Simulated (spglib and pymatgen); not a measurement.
A powder of Sc$_{2}$InC is hexagonal.

Simulated powder pattern, Cu Kα, λ = 1.54184 Å (kinematic, ideal powder, no thermal factors, no anomalous dispersion; the 18 strongest lines at most, above 1 %, up to 2θ = 90°):

```json
[
 {"2θ (°)": "11.55", "I/Imax (%)": "20"},
 {"2θ (°)": "23.21", "I/Imax (%)": "13"},
 {"2θ (°)": "30.82", "I/Imax (%)": "20"},
 {"2θ (°)": "31.38", "I/Imax (%)": "18"},
 {"2θ (°)": "33.01", "I/Imax (%)": "7.9"},
 {"2θ (°)": "35.13", "I/Imax (%)": "21"},
 {"2θ (°)": "35.58", "I/Imax (%)": "100"},
 {"2θ (°)": "42.92", "I/Imax (%)": "5.9"},
 {"2θ (°)": "47.41", "I/Imax (%)": "17"},
 {"2θ (°)": "52.34", "I/Imax (%)": "5.5"},
 {"2θ (°)": "54.80", "I/Imax (%)": "20"},
 {"2θ (°)": "56.20", "I/Imax (%)": "3.2"},
 {"2θ (°)": "60.30", "I/Imax (%)": "5.2"},
 {"2θ (°)": "63.32", "I/Imax (%)": "17"},
 {"2θ (°)": "66.78", "I/Imax (%)": "17"},
 {"2θ (°)": "67.06", "I/Imax (%)": "14"},
 {"2θ (°)": "75.34", "I/Imax (%)": "3.8"},
 {"2θ (°)": "88.54", "I/Imax (%)": "6.5"}
]
```

### Question
What lattice and cell parameters give these lines?

### Answer
Centring P, a = b = 3.350 Å, c = 15.328 Å, α = β = 90.00°, γ = 120.00°. Lines: 11.55° (0002), 23.21° (0004), 30.82° (1 0 -1 0), 31.38° (1 0 -1 1), 33.01° (1 0 -1 2), 35.13° (0006), 35.58° (1 0 -1 3), 42.92° (1 0 -1 5), 47.41° (1 0 -1 6), 52.34° (1 0 -1 7), 54.80° (1 1 -2 0), 56.20° (1 1 -2 2), 60.30° (1 1 -2 4), 63.32° (1 0 -1 9), 66.78° (1 1 -2 6), 67.06° (2 0 -2 3), 75.34° (2 0 -2 6), 88.54° (2 0 -2 9). The structure behind the pattern has space group P6₃/mmc (No. 194); the lines alone need not fix it.

Coordinates from mp-20175 of the Materials Project (computed, not measured). (spglib and pymatgen; tolerance 0.01 Å.)
